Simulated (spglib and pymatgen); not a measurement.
# TmSbO₄: one structure

Space group P-1 (No. 2); a = 5.277 Å, b = 7.413 Å, c = 7.526 Å, α = 81.48°, β = 88.22°, γ = 89.68°

| atom | site | symmetry | x | y | z |
|---|---|---|---|---|---|
| Tm | 2i | 1 | 0.7358 | 0.6155 | 0.1333 |
| Tm | 2i | 1 | 0.7843 | 0.1114 | 0.1546 |
| Sb | 2i | 1 | 0.2379 | 0.8067 | 0.3357 |
| Sb | 2i | 1 | 0.2746 | 0.3094 | 0.3358 |
| O | 2i | 1 | 0.0896 | 0.3115 | 0.5674 |
| O | 2i | 1 | 0.3949 | 0.5619 | 0.3265 |
| O | 2i | 1 | 0.1223 | 0.0629 | 0.3300 |
| O | 2i | 1 | 0.5995 | 0.1929 | 0.4304 |
| O | 2i | 1 | 0.0385 | 0.8256 | 0.1118 |
| O | 2i | 1 | 0.4888 | 0.3228 | 0.1095 |
| O | 2i | 1 | 0.4668 | 0.1186 | 0.8149 |
| O | 2i | 1 | 0.0023 | 0.3846 | 0.1708 |

Question: Which reflections appear in the electron diffraction pattern down [110]?

Answer: one of each Friedel pair, out to 0.60 1/Å (kinematic intensities, thin crystal, no double diffraction; above 0.5 % of the strongest):

```json
[
 {"hkl": "001", "g (1/Å)": "0.134", "d (Å)": "7.439", "I (%)": "2.9"},
 {"hkl": "1 -1 0", "g (1/Å)": "0.234", "d (Å)": "4.279", "I (%)": "2.7"},
 {"hkl": "002", "g (1/Å)": "0.269", "d (Å)": "3.720", "I (%)": "38"},
 {"hkl": "1 -1 1", "g (1/Å)": "0.277", "d (Å)": "3.614", "I (%)": "0.8"},
 {"hkl": "1 -1 -2", "g (1/Å)": "0.345", "d (Å)": "2.897", "I (%)": "1.3"},
 {"hkl": "1 -1 2", "g (1/Å)": "0.367", "d (Å)": "2.725", "I (%)": "1.3"},
 {"hkl": "003", "g (1/Å)": "0.403", "d (Å)": "2.480", "I (%)": "0.6"},
 {"hkl": "1 -1 -3", "g (1/Å)": "0.453", "d (Å)": "2.205", "I (%)": "19"},
 {"hkl": "2 -2 0", "g (1/Å)": "0.467", "d (Å)": "2.140", "I (%)": "1.9"},
 {"hkl": "1 -1 3", "g (1/Å)": "0.478", "d (Å)": "2.090", "I (%)": "2.0"},
 {"hkl": "2 -2 1", "g (1/Å)": "0.494", "d (Å)": "2.023", "I (%)": "34"},
 {"hkl": "2 -2 -2", "g (1/Å)": "0.525", "d (Å)": "1.906", "I (%)": "55"},
 {"hkl": "004", "g (1/Å)": "0.538", "d (Å)": "1.860", "I (%)": "77"},
 {"hkl": "2 -2 2", "g (1/Å)": "0.553", "d (Å)": "1.807", "I (%)": "100"},
 {"hkl": "2 -2 -3", "g (1/Å)": "0.598", "d (Å)": "1.672", "I (%)": "47"},
 {"hkl": "1 -1 4", "g (1/Å)": "0.599", "d (Å)": "1.669", "I (%)": "7.8"}
]
```

Structure: Materials Project mp-1207831, relaxed with DFT. Worked out with spglib and pymatgen to 0.01 Å.
